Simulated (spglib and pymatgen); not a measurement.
**LuAl$_{3}$Ni$_{2}$ structure problem**

LuAl₃Ni₂: hexagonal, a = 8.8631 Å, b = 8.8631 Å, c = 4.0225 Å, α = 90.00°, β = 90.00°, γ = 120.00°.

Q: Give the spacings of the planes (321) and (013) and the angle between them.

A: d(321) = 1.613 Å, d(013) = 1.321 Å, angle between normals 58.6°; both lie in the zone [5 -9 3].

Q: Compute d for (332) and (-2 1 2) and their interplanar angle.

A: d(332) = 1.191 Å, d(-2 1 2) = 1.831 Å, angle between normals 68.1°; both lie in the zone [4 -10 9].

Q: Compute d for (3 0 -2) and (3 2 -2) and their interplanar angle.

A: d(3 0 -2) = 1.581 Å, d(3 2 -2) = 1.325 Å, angle between normals 19.2°; both lie in the zone [203].

Structure: Materials Project mp-1189515, relaxed with DFT. Analysis: spglib and pymatgen, 0.01 Å.
